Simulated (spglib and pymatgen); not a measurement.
## Cs₂KMoF₆ in Fm-3m

```cif
data_Cs8F24K4Mo4
_chemical_formula_sum 'K4 Cs8 Mo4 F24'
_space_group_name_H-M_alt 'Fm-3m'
_space_group_IT_number 225
_space_group_name_Hall '-F 4 2 3'
_cell_length_a 9.41473
_cell_length_b 9.41473
_cell_length_c 9.41473
_cell_angle_alpha 90.000
_cell_angle_beta 90.000
_cell_angle_gamma 90.000
loop_
_atom_site_label
_atom_site_type_symbol
_atom_site_symmetry_multiplicity
_atom_site_Wyckoff_symbol
_atom_site_fract_x
_atom_site_fract_y
_atom_site_fract_z
_atom_site_occupancy
K1 K 4 b 0.50000 0.50000 0.50000 1
Cs1 Cs 8 c 0.25000 0.25000 0.25000 1
Mo1 Mo 4 a 0.00000 0.00000 0.00000 1
F1 F 24 e 0.00000 0.00000 0.22386 1
```

**Question.** How many optical modes are there at Γ, of which symmetry, and which show in IR and Raman spectra?

**Answer.** Point group m-3m, 10 atoms in the primitive cell, 30 modes. Γ = A1g + Eg + T1g + 2T2g + 5T1u + T2u. Acoustic: T1u. IR active: 4T1u. Raman active: A1g + Eg + 2T2g. Silent: T1g + T2u. (Labels as in phonopy's character tables, standard setting.)

Structure: Materials Project mp-557133, relaxed with DFT. (spglib and pymatgen; tolerance 0.01 Å.)
